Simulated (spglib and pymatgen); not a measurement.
BaPrMn₂O₆: a form to analyse

The cell below is in an arbitrary setting: basis, origin, orientation and order of atoms are not standard.

```cif
data_BaMn2O6Pr
_chemical_formula_sum 'Ba1 Mn2 O6 Pr1'
_space_group_name_H-M_alt 'P 1'
_space_group_IT_number 1
_cell_length_a 8.84550
_cell_length_b 5.59123
_cell_length_c 7.91277
_cell_angle_alpha 90.000
_cell_angle_beta 153.451
_cell_angle_gamma 71.576
loop_
_space_group_symop_operation_xyz
  'x, y, z'
loop_
_atom_site_label
_atom_site_type_symbol
_atom_site_fract_x
_atom_site_fract_y
_atom_site_fract_z
_atom_site_occupancy
Ba1 Ba 0.34220 0.78238 0.36392 1
Mn1 Mn 0.34220 0.28238 0.11117 1
Mn2 Mn 0.34220 0.28238 0.61667 1
O1 O 0.84220 0.78238 0.59043 1
O2 O 0.84220 0.78238 0.13741 1
O3 O 0.34220 0.28238 0.86392 1
O4 O 0.34220 0.28238 0.36392 1
O5 O 0.84220 0.28238 0.59043 1
O6 O 0.84220 0.28238 0.13741 1
Pr1 Pr 0.34220 0.78238 0.86392 1
```

Problem. What is the symmetry of this crystal? Give space group, standard cell and sites.

Solution. Tetragonal, point group 4/mmm, Pearson symbol tP10; the primitive cell holds 10 atoms. Sites, in one of the equivalent choices of origin:

Space group P4/mmm (No. 123); a = b = 3.954 Å, c = 7.913 Å, α = β = γ = 90.00°

| atom | site | symmetry | x | y | z |
|---|---|---|---|---|---|
| Ba | 1b | 4/mmm | 0.0000 | 0.0000 | 0.5000 |
| Pr | 1a | 4/mmm | 0.0000 | 0.0000 | 0.0000 |
| Mn | 2h | 4mm | 0.5000 | 0.5000 | 0.2472 |
| O | 1c | 4/mmm | 0.5000 | 0.5000 | 0.0000 |
| O | 4i | 2mm. | 0.0000 | 0.5000 | 0.2265 |
| O | 1d | 4/mmm | 0.5000 | 0.5000 | 0.5000 |

Structure: Materials Project mp-19274, relaxed with DFT. (spglib and pymatgen; tolerance 0.01 Å.)
